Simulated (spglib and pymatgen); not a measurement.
A powder of Cr$_{2}$HgO$_{7}$ is trigonal.

Simulated powder pattern, Cu Kα, λ = 1.54184 Å (kinematic, ideal powder, no thermal factors, no anomalous dispersion; the 18 strongest lines at most, above 1 %, up to 2θ = 90°):

```
2θ (°)  I/Imax (%)
------  ----------
14.27           16
17.03           64
23.50           33
24.84          100
26.56           90
28.01           55
30.28           17
31.20           51
37.78           35
38.37           41
40.45           15
44.82           31
45.64           24
47.91           22
48.17           21
51.92           22
54.71           18
59.06           17
```

Q: Index the lines and give the lattice centring and cell parameters.

A: Centring P, a = b = 7.1676 Å, c = 9.5568 Å, α = β = 90.00°, γ = 120.00°. Lines: 14.27° (1 0 -1 0), 17.03° (0 1 -1 1)+(1 0 -1 1), 23.50° (1 0 -1 2)+(0 1 -1 2), 24.84° (1 1 -2 0), 26.56° (2 -1 -1 1)+(1 1 -2 1), 28.01° (0003), 30.28° (0 2 -2 1)+(2 0 -2 1), 31.20° (1 1 -2 2)+(2 -1 -1 2), 37.78° (2 -1 -1 3)+(1 1 -2 3), 38.37° (1 2 -3 0)+(2 1 -3 0), 40.45° (0 1 -1 4)+(1 0 -1 4), 44.82° (3 0 -3 1)+(0 3 -3 1), 45.64° (2 -1 -1 4)+(1 1 -2 4), 47.91° (0 3 -3 2)+(3 0 -3 2), 48.17° (3 -1 -2 3)+(1 2 -3 3), 51.92° (4 -2 -2 1)+(2 2 -4 1), 54.71° (2 2 -4 2)+(4 -2 -2 2), 59.06° (3 0 -3 4)+(0 3 -3 4). The structure behind the pattern has space group P3₂ (No. 145); the lines alone need not fix it.

The structure is the DFT-relaxed one (GGA, GGA+U or r2SCAN) of Materials Project entry mp-559125. By spglib and pymatgen, symprec 0.01 Å.
